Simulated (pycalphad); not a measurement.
CALPHAD calculation (pycalphad, COST 507 light-alloy database (1999)), 1 atm. The database dates from 1999; later assessments differ in places, in temperatures and in the compounds included. Diffusion is slow at the low end, where real alloys seldom reach equilibrium.

**Question.** How does the equilibrium phase assembly of Cu-0.89Ni (at.%) change on cooling from 1950 K to 525 K?

**Answer.** 
```csv
T (K),phases above,phases below
1363.2,liquid,fcc + liquid
1361.3,fcc + liquid,fcc
```
Changes were sought between steps of 75 K, so a narrower field can be missed.
